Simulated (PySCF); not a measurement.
Gas-phase reaction: SnH₂Cl₂ + SnCl₂ ⇌ SnHCl + SnHCl₃

Method: PySCF energies (xtb for GFN2) plus ideal-gas RRHO corrections (1 bar). † marks an energy on the PBE0/def2-TZVP geometry and frequencies; other levels use their own. MP2 freezes the core. All species are closed-shell singlets. B3LYP is the form with VWN-RPA correlation. Sn: scalar-relativistic def2 core potential, no spin-orbit coupling. SnH₂Cl₂, SnHCl, SnHCl₃: computed as isolated molecules; such fragments, hydroxides, amides, oligomers or adducts are transient or little studied in the gas. MP2 isn't extrapolated to the basis-set limit; its ΔH°(298 K) is 62.2 kJ in def2-SVP and 71.9 kJ in def2-TZVPP. The harmonic model lacks anharmonicity and excited electronic states, which grow with temperature; levels with a mode under 35 cm⁻¹ are left out. Soft modes under 120 cm⁻¹ make the harmonic entropy rough for SnH₂Cl₂, SnCl₂, SnHCl₃.

ΔH° and ΔS° at 298 K: B3LYP/def2-TZVP† 75 kJ, -1 J/K; GFN2-xTB 72 kJ, 4 J/K; HF/def2-TZVP† 63 kJ, -1 J/K; MP2/def2-TZVPP† 72 kJ, -1 J/K; r2SCAN/def2-TZVP† 74 kJ, -1 J/K; ωB97X-V/def2-TZVP† 68 kJ, -1 J/K.

**Question.** With the heat capacities included, give log10 K (1 bar) at 600, 800, 1600, 1800, 2500 K from B3LYP/def2-TZVP†, GFN2-xTB, HF/def2-TZVP†, MP2/def2-TZVPP†, r2SCAN/def2-TZVP†, ωB97X-V/def2-TZVP†.

**Answer.** 
```tsv
T (K)	B3LYP/def2-TZVP†	GFN2-xTB	HF/def2-TZVP†	MP2/def2-TZVPP†	r2SCAN/def2-TZVP†	ωB97X-V/def2-TZVP†
600	-6.5	-6.0	-5.5	-6.3	-6.4	-6.0
800	-4.9	-4.4	-4.1	-4.7	-4.8	-4.5
1600	-2.4	-2.0	-2.0	-2.3	-2.4	-2.2
1800	-2.1	-1.7	-1.8	-2.1	-2.1	-2.0
2500	-1.5	-1.1	-1.3	-1.5	-1.5	-1.4
```
